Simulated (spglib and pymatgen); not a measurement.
```yaml
crystal:
  lattice:
    - [-1.43130, 1.43130, 6.02536]
    - [1.43130, -1.43130, 6.02536]
    - [1.43130, 1.43130, -6.02536]
  atoms:
    - { symbol: Mn, position: [0.66885, 0.66885, 0.00000] }
    - { symbol: Mn, position: [0.33115, 0.33115, 0.00000] }
    - { symbol: Mn, position: [0.00000, 0.00000, 0.00000] }
    - { symbol: N, position: [0.84006, 0.84006, 0.00000] }
    - { symbol: N, position: [0.15994, 0.15994, 0.00000] }
```

Q: Give the reciprocal lattice vectors (with 2π) and the volume of the Brillouin zone.

A: rows in 1/Å:
```
0.0000  2.1949  0.5214
2.1949  0.0000  0.5214
2.1949  2.1949  0.0000
```

Zone volume 5.024 Å⁻³.

Q: Reduce the Γ-centred 12×12×12 Monkhorst–Pack mesh by symmetry and time reversal: how many points are left?

A: 163 of 1728.

The structure is the DFT-relaxed one (GGA, GGA+U or r2SCAN) of Materials Project entry mp-12857. By spglib and pymatgen, symprec 0.01 Å.
